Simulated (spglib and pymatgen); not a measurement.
Space group I4/mmm (No. 139); a = b = 8.792 Å, c = 5.061 Å, α = β = γ = 90.00°

```tsv
atom	site	symmetry	x	y	z
Ho	2a	4/mmm	0.0000	0.0000	0.0000
Zn	8f	..2/m	0.2500	0.2500	0.2500
Zn	8i	m2m.	0.0000	0.3540	0.0000
Zn	8j	m2m.	0.0000	0.2162	0.5000
```

Q: Expand the sites to the full conventional cell.

A: 26 atoms, in fractional coordinates:

| atom | x | y | z |
|---|---|---|---|
| Ho | 0.0000 | 0.0000 | 0.0000 |
| Ho | 0.5000 | 0.5000 | 0.5000 |
| Zn | 0.2500 | 0.2500 | 0.2500 |
| Zn | 0.2500 | 0.2500 | 0.7500 |
| Zn | 0.2500 | 0.7500 | 0.2500 |
| Zn | 0.2500 | 0.7500 | 0.7500 |
| Zn | 0.7500 | 0.2500 | 0.2500 |
| Zn | 0.7500 | 0.2500 | 0.7500 |
| Zn | 0.7500 | 0.7500 | 0.2500 |
| Zn | 0.7500 | 0.7500 | 0.7500 |
| Zn | 0.0000 | 0.3540 | 0.0000 |
| Zn | 0.0000 | 0.6460 | 0.0000 |
| Zn | 0.1460 | 0.5000 | 0.5000 |
| Zn | 0.3540 | 0.0000 | 0.0000 |
| Zn | 0.5000 | 0.1460 | 0.5000 |
| Zn | 0.5000 | 0.8540 | 0.5000 |
| Zn | 0.6460 | 0.0000 | 0.0000 |
| Zn | 0.8540 | 0.5000 | 0.5000 |
| Zn | 0.0000 | 0.2162 | 0.5000 |
| Zn | 0.0000 | 0.7838 | 0.5000 |
| Zn | 0.2162 | 0.0000 | 0.5000 |
| Zn | 0.2838 | 0.5000 | 0.0000 |
| Zn | 0.5000 | 0.2838 | 0.0000 |
| Zn | 0.5000 | 0.7162 | 0.0000 |
| Zn | 0.7162 | 0.5000 | 0.0000 |
| Zn | 0.7838 | 0.0000 | 0.5000 |

Structure: Materials Project mp-1103837, relaxed with DFT. Worked out with spglib and pymatgen to 0.01 Å.
